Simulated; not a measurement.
Worked example: self-consistent single point of NaI (I4mm, 2 atoms in the cell) in the unnamed code.

Method of the run: LDA (PW92), default PAW files made with PBE (plane waves; the unnamed code).

The change in words: 1 x 1 x 1 supercell, one I atom moved by 0.02 angstrom along z. Reference geometry:
```yaml
crystal:
  lattice:
    - [0.00000, 3.24471, 3.24471]
    - [3.24471, 0.00000, 3.24471]
    - [3.24471, 3.24471, 0.00000]
  atoms:
    - { symbol: Na, position: [0.00000, 0.00000, 0.00000] }
    - { symbol: I, position: [0.50000, 0.50000, 0.50000] }
```

Reference input (self-consistent single point, DFT, LDA (PW92), plane waves, default PAW files made with PBE): basis.ecutwfc = 420 eV; kpoints.mp_grid.grid = 7 7 7; hamiltonian.xc = lda; hamiltonian.pseudopotentials = {kind: paw} (the program's default PAW files); scf.occupations.method = fermi_dirac; scf.occupations.width = 0.01 eV. This run's input differs from it in these lines:

Input for the unnamed code:
```diff
@@ -8,3 +8,3 @@
     - { symbol: Na, position: [0.000000, 0.000000, 0.000000] }
-    - { symbol: I, position: [0.500000, 0.500000, 0.500000] }
+    - { symbol: I, position: [0.503082, 0.503082, 0.496918] }
 basis:
```

The program printed (abridged):

```
SCF iter   1: F=—  HF=-8824.974114 eV  |F-HF|=—  |Δ(HF+E_count)|=         —  Δρ=5.21e-3  dr2=7.37e-3  ethr=1.77e-3  ⟨swp⟩=6.3  Hψ=3690  notcnv=0
all-band conjugate gradients solve this SCF's bands
preconditioner: auto → none
SCF iter   2: F=—  HF=-8824.969345 eV  |F-HF|=—  |Δ(HF+E_count)|=   4.77e-3  Δρ=1.92e-3  dr2=1.91e-3  ethr=2.84e-5  ⟨swp⟩=2.1  Hψ=1683  notcnv=0
SCF iter   3: F=—  HF=-8824.968971 eV  |F-HF|=—  |Δ(HF+E_count)|=   3.74e-4  Δρ=7.23e-4  dr2=2.72e-4  ethr=7.36e-6  ⟨swp⟩=3.1  Hψ=1387  notcnv=0
SCF iter   4: F=—  HF=-8824.968892 eV  |F-HF|=—  |Δ(HF+E_count)|=   7.92e-5  Δρ=2.17e-4  dr2=1.57e-5  ethr=1.04e-6  ⟨swp⟩=2.1  Hψ=1041  notcnv=0
SCF iter   5: F=—  HF=-8824.968893 eV  |F-HF|=—  |Δ(HF+E_count)|=   1.54e-6  Δρ=1.28e-5  dr2=1.78e-7  ethr=6.05e-8  ⟨swp⟩=1.9  Hψ=944  notcnv=0
SCF iter   6: F=-8824.968893 eV  HF=-8824.968893 eV  |F-HF|=7.82e-10  |Δ(HF+E_count)|=   5.99e-8  Δρ=1.21e-6  dr2=1.53e-9  ethr=3.85e-10  ⟨swp⟩=5.6  Hψ=2864  notcnv=0
SCF 1 converged in 6 iterations: F = -8824.968893 eV  dr2 = 1.53e-9
Free energy (F): -8824.968893 eV
Internal energy: -8824.968893 eV  (E = F + TS)
E sigma→0 (E₀):  -8824.968893 eV
Fermi energy:    4.366660 eV
--- Forces (eV/Å), atoms counted from 1 ---
  atom   1  Na     0.00000000     0.00000000     0.01297232
  atom   2  I      0.00000000     0.00000000    -0.01297471
--- Stress (GPa, compression-positive) ---
       -1.732376       0.000000       0.000000
        0.000000      -1.732376       0.000000
        0.000000       0.000000      -1.725936
  P = ⅓ Tr σ = -1.7302 GPa (-17.302 kbar)
  The stress holds the Pulay correction. Without it, at fixed plane waves, as pw.x and ABINIT print it: P = -1.7483 GPa
```

The run converged in 6 iterations. Against the reference run the free energy hardly moves (within 1 meV/atom), the pressure stays at -1.73 GPa, the largest force goes from 0.000 to 0.013 eV/Å and the gap on the mesh stays at 3.313 eV.

The starting cell has typed, rounded lattice constants, without a prior relaxation at this level. Its lattice was rescaled by up to half a per cent. For this run, on top of that: 1 x 1 x 1 supercell, one I atom moved by 0.02 angstrom along z. Spin-orbit coupling is off. The unnamed code's pressure includes its estimate of the finite-basis (Pulay) stress.
